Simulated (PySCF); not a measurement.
Gas-phase reaction: SnCl₂ + HCl = SnHCl + 2 Cl

Method: PySCF energies (xtb for GFN2) plus ideal-gas RRHO corrections (1 bar). † marks an energy on the PBE0/def2-TZVP geometry and frequencies; other levels use their own. MP2 and CCSD(T) freeze the core. Open shells (unrestricted): Cl (multiplicity 2, electronic degeneracy 6); the rest are closed-shell singlets. GFN2 has no spin-polarisation term. Spin-orbit splitting is ignored; it lowers the true energy and changes the entropy of Cl. B3LYP is the form with VWN-RPA correlation. Sn: scalar-relativistic def2 core potential, no spin-orbit coupling. SnHCl: computed as isolated molecules; such fragments, hydroxides, amides, oligomers or adducts are transient or little studied in the gas. MP2 isn't extrapolated to the basis-set limit; its ΔH°(298 K) is 529.7 kJ in def2-SVP and 584.2 kJ in def2-TZVPP. CCSD(T) isn't extrapolated to the basis-set limit; its ΔH°(298 K) is 503.7 kJ in def2-SVP and 545.0 kJ in def2-TZVPP. The harmonic model lacks anharmonicity and excited electronic states, which grow with temperature; levels with a mode under 35 cm⁻¹ are left out. Soft modes under 120 cm⁻¹ make the harmonic entropy rough for SnCl₂.

```tsv
level	ΔE electronic, kJ	ΔH°(298 K), kJ	ΔS°(298 K), J/K	ΔG°(1800 K), kJ
B3LYP/def2-TZVP†	550	545	118	324
BLYP/def2-TZVP†	553	548	118	327
CCSD(T)/def2-SVP†	509	504	118	283
CCSD(T)/def2-TZVPP†	551	545	118	325
GFN2-xTB	542	536	118	313
MP2/def2-SVP†	535	530	118	309
PBE/def2-TZVP†	588	583	118	362
PBE0/def2-TZVP	571	566	118	345
LDA/def2-TZVP†	664	659	118	438
ωB97M-V/def2-TZVP†	575	569	118	349
```
ΔH° is lowest at CCSD(T)/def2-SVP† and highest at LDA/def2-TZVP†. No reference value is set beside these.
